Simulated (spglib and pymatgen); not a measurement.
Space group P2₁/c (No. 14); a = 7.7953 Å, b = 5.2747 Å, c = 7.5119 Å, α = γ = 90.00°, β = 100.80°

```csv
atom,site,symmetry,x,y,z
Na,4e,1,0.3576,0.2159,0.1177
V,4e,1,0.1717,0.7407,0.3036
F,4e,1,0.1721,0.8753,0.0551
F,4e,1,0.0456,0.4289,0.2032
F,4e,1,0.6233,0.0448,0.1876
F,4e,1,0.3066,0.0252,0.3849
```

**Question.** Expand the sites to the full conventional cell.

**Answer.** 24 atoms, in fractional coordinates:

```csv
atom,x,y,z
Na,0.3576,0.2159,0.1177
Na,0.3576,0.2841,0.6177
Na,0.6424,0.7159,0.3823
Na,0.6424,0.7841,0.8823
V,0.1717,0.7407,0.3036
V,0.1717,0.7593,0.8036
V,0.8283,0.2407,0.1964
V,0.8283,0.2593,0.6964
F,0.1721,0.6247,0.5551
F,0.1721,0.8753,0.0551
F,0.8279,0.1247,0.9449
F,0.8279,0.3753,0.4449
F,0.0456,0.0711,0.7032
F,0.0456,0.4289,0.2032
F,0.9544,0.5711,0.7968
F,0.9544,0.9289,0.2968
F,0.3767,0.5448,0.3124
F,0.3767,0.9552,0.8124
F,0.6233,0.0448,0.1876
F,0.6233,0.4552,0.6876
F,0.3066,0.0252,0.3849
F,0.3066,0.4748,0.8849
F,0.6934,0.5252,0.1151
F,0.6934,0.9748,0.6151
```

Structure: Materials Project mp-17999, relaxed with DFT. By spglib and pymatgen, symprec 0.01 Å.
